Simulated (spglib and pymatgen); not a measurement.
Space group R3m, hexagonal axes (No. 160); a = b = 7.517 Å, c = 36.805 Å, α = β = 90.00°, γ = 120.00°

```tsv
atom	site	symmetry	x	y	z
Mn	3a	3m	0.0000	0.0000	0.4375
Zn	3a	3m	0.0000	0.0000	0.9375
Zn	3a	3m	0.0000	0.0000	0.0625
Zn	3a	3m	0.0000	0.0000	0.5625
Cr	3a	3m	0.0000	0.0000	0.7499
Cr	3a	3m	0.0000	0.0000	0.2500
Cr	9b	.m	0.5000	0.5000	0.5001
Cr	9b	.m	0.1668	0.3337	0.3332
Se	3a	3m	0.0000	0.0000	0.3700
Se	3a	3m	0.0000	0.0000	0.8698
Se	9b	.m	0.5135	0.0271	0.1267
Se	9b	.m	0.3059	0.1530	0.2934
Se	3a	3m	0.0000	0.0000	0.1301
Se	3a	3m	0.0000	0.0000	0.6300
Se	9b	.m	0.3603	0.1802	0.0400
Se	9b	.m	0.1531	0.3063	0.2067
```

Q: List the strongest reflections for Cu Kα radiation (λ = 1.54184 Å).

A: Simulated powder pattern, Cu Kα, λ = 1.54184 Å (kinematic, ideal powder, no thermal factors, no anomalous dispersion; the 30 strongest lines at most, above 1 %, up to 2θ = 90°):

```
2θ (°)  d (Å)  I/Imax (%)                      hkl
------  -----  ----------  -----------------------
14.43   6.137         9.8               (0 1 -1 2)
14.44   6.134         3.2                   (0006)
23.67   3.759          11               (1 1 -2 0)
23.68   3.757          11               (0 1 -1 8)
27.84   3.205          35    (1 1 -2 6)+(2 0 -2 2)
27.85   3.204          12              (1 0 -1 10)
29.10   3.069          50               (0 2 -2 4)
29.12   3.067          17               (0 0 0 12)
33.73   2.657         100               (2 0 -2 8)
41.62   2.170         5.4    (1 2 -3 8)+(3 0 -3 0)
44.28   2.046          33   (2 1 -3 10)+(3 0 -3 6)
44.29   2.045          11              (2 0 -2 14)
48.44   1.879          64               (2 2 -4 0)
48.46   1.879          64              (0 2 -2 16)
56.79   1.621         3.0              (1 3 -4 10)
57.50   1.603         6.2               (4 0 -4 4)
57.51   1.602          12              (2 2 -4 12)
57.53   1.602         6.2              (2 0 -2 20)
60.32   1.534          16               (0 4 -4 8)
60.36   1.534         5.2               (0 0 0 24)
62.38   1.489         3.2               (2 3 -5 2)
65.73   1.421         3.0    (4 1 -5 0)+(2 3 -5 8)
67.70   1.384         5.3    (1 4 -5 6)+(4 1 -5 6)
70.94   1.329          18              (4 0 -4 16)
77.81   1.228         5.7   (0 5 -5 10)+(4 2 -6 2)
78.42   1.219         4.4               (2 4 -6 4)
80.88   1.189          12               (4 2 -6 8)
80.91   1.188          12              (2 2 -4 24)
87.55   1.114         5.4  (5 1 -6 10)+(4 2 -6 14)
87.57   1.114         2.7              (3 2 -5 22)
```

Structure: Materials Project mp-1221561, relaxed with DFT. (spglib and pymatgen; tolerance 0.01 Å.)
